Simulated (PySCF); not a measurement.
Gas-phase reaction: Si + 2 CF₄ → SiF₄ + 2 CF₂

Energies from PySCF, thermal terms from the rigid-rotor harmonic-oscillator model, ideal gas at 1 bar. The comparison is the NASA 1993 polynomial table, which mixes measured and estimated data. After a fit of one offset per element over all species, the range-separated, M06-2X, PBE0/def2-QZVP and CCSD(T)/def2-TZVPP enthalpies, where run, lie to one side of the table for CF₂ (-21 kJ/mol): a fault of the table's entry, another state or a shared error of the levels is possible; this was not checked at source. † marks an energy on the PBE0/def2-TZVP geometry and frequencies; other levels use their own. CCSD(T) freezes the core. 6-31G* has spherical d functions here. Open shells (unrestricted): Si (multiplicity 3); the rest are closed-shell singlets. Spin-orbit splitting is ignored; it lowers the true energy and changes the entropy of Si. B3LYP is the form with VWN-RPA correlation. CCSD(T) isn't extrapolated to the basis-set limit. The table's entry may be an old estimate for CF₂ (not checked at source).

```
level                ΔH°(298 K), kJ
-------------------  --------------
table                        -562.8
B3LYP/def2-TZVP†                ___
BLYP/def2-TZVP†                 ___
CCSD(T)/def2-TZVPP†             ___
HF/6-31G*                    -397.6
M06-2X/def2-TZVP†               ___
PBE/def2-TZVP†               -501.7
r2SCAN/def2-TZVP†            -524.3
```

**Question.** Complete the blanks.

**Answer.** 
- B3LYP/def2-TZVP†, ΔH°(298 K), kJ: -554.7
- BLYP/def2-TZVP†, ΔH°(298 K), kJ: -572.5
- CCSD(T)/def2-TZVPP†, ΔH°(298 K), kJ: -553.3
- M06-2X/def2-TZVP†, ΔH°(298 K), kJ: -556.5
